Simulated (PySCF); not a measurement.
Gas-phase reaction: 2 SnH3Cl + 3 Cl2 → 2 SnCl4 + 3 H2

Energies from PySCF, thermal terms from the rigid-rotor harmonic-oscillator model, ideal gas at 1 bar. † marks an energy on the PBE0/def2-TZVP geometry and frequencies. MP2 and CCSD(T) freeze the core. All species are closed-shell singlets. Sn: scalar-relativistic def2 core potential, no spin-orbit coupling. SnH3Cl: computed as isolated molecules; such fragments, hydroxides, amides, oligomers or adducts are transient or little studied in the gas. MP2 isn't extrapolated to the basis-set limit. CCSD(T) isn't extrapolated to the basis-set limit.

r2SCAN/def2-TZVP† gives ΔH°(298 K) = -976 kJ.

### Question
What do CCSD(T)/def2-SVP†, PBE/def2-TZVP†, MP2/def2-TZVPP† give?

### Answer
CCSD(T)/def2-SVP†: -981 kJ; PBE/def2-TZVP†: -896 kJ; MP2/def2-TZVPP†: -1021 kJ. For scale, ΔH°(298 K) is -976 kJ at this level, -944 kJ at ωB97M-V/def2-TZVP†, and runs from -1053 to -653 kJ over the 18 levels computed.
